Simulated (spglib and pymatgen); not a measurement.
Space group Pm-3m (No. 221); a = 4.9520 Å, b = 4.9520 Å, c = 4.9520 Å, α = 90.00°, β = 90.00°, γ = 90.00°

| atom | site | symmetry | x | y | z |
|---|---|---|---|---|---|
| Pm | 3c | 4/mm.m | 0.0000 | 0.5000 | 0.5000 |
| Tl | 1a | m-3m | 0.0000 | 0.0000 | 0.0000 |

Decompose the zone-centre vibrations into irreducible representations and say which are IR or Raman active.

Point group m-3m, 4 atoms in the primitive cell, 12 modes. Γ = 3T1u + T2u. Acoustic: T1u. IR active: 2T1u. Raman active: none. Silent: T2u. (Labels as in phonopy's character tables, standard setting.)

Coordinates from mp-867199 of the Materials Project (computed, not measured). Analysis: spglib and pymatgen, 0.01 Å.
